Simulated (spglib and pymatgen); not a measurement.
Total pair distribution g(r) of the ideal crystal, all pairs weighted alike, broadened by a Gaussian of σ = 0.08 Å:

```
r (Å) | g(r)
      1.4 |  0.00
      1.5 |  0.03
      1.6 | #### 0.57
      1.7 | ################ 1.99
      1.8 | ############ 1.47
      1.9 | ## 0.23
      2.0 |  0.01
      2.1 |  0.01
      2.2 | ## 0.23
      2.3 | ############ 1.52
      2.4 | ################# 2.16
      2.5 | ##### 0.64
      2.6 |  0.06
      2.7 | ## 0.31
      2.8 | ######### 1.21
      2.9 | ############## 1.74
      3.0 | ############ 1.54
      3.1 | #### 0.47
      3.2 |  0.04
      3.3 | # 0.11
      3.4 | ########## 1.27
      3.5 | ############################## 3.84
      3.6 | ######################### 3.25
      3.7 | ####### 0.94
      3.8 | ###### 0.76
      3.9 | ###### 0.72
      4.0 | # 0.18
      4.1 | ### 0.41
      4.2 | ########## 1.33
      4.3 | ######## 1.06
      4.4 | ##### 0.69
      4.5 | ####### 0.92
      4.6 | ###### 0.76
      4.7 | ### 0.35
      4.8 | ### 0.43
      4.9 | ####### 0.87
      5.0 | ######## 1.01
      5.1 | ###### 0.81
      5.2 | ######## 0.99
      5.3 | ##### 0.58
      5.4 | ###### 0.83
      5.5 | ############# 1.69
      5.6 | ################ 2.04
      5.7 | ######### 1.12
      5.8 | #### 0.51
      5.9 | #### 0.53
      6.0 | ############ 1.56
```

Q: Which structure gives this pair distribution?
A. CaAgAsO4, Cmcm (No. 63), a = 5.9466 Å, b = 9.5271 Å, c = 7.1542 Å, α = β = γ = 90.00°
B. KAs4BrO6, P6/mmm (No. 191), a = b = 5.3472 Å, c = 9.2311 Å, α = β = 90.00°, γ = 120.00°
C. KAg2AsO4, I-42m (No. 121), a = b = 6.0075 Å, c = 7.2086 Å, α = β = γ = 90.00°
D. KAs4ClO6, P6/mmm (No. 191), a = b = 5.2533 Å, c = 8.9458 Å, α = β = 90.00°, γ = 120.00°

A: C, KAg2AsO4, I-42m (No. 121), a = b = 6.0075 Å, c = 7.2086 Å, α = β = γ = 90.00°

Other candidates: KAs4ClO6, DFT-relaxed, Materials Project mp-556233; KAs4BrO6, DFT-relaxed, Materials Project mp-23083; CaAgAsO4, DFT-relaxed, Materials Project mp-1213950.

Structure: Materials Project mp-12015, relaxed with DFT. (spglib and pymatgen; tolerance 0.01 Å.)
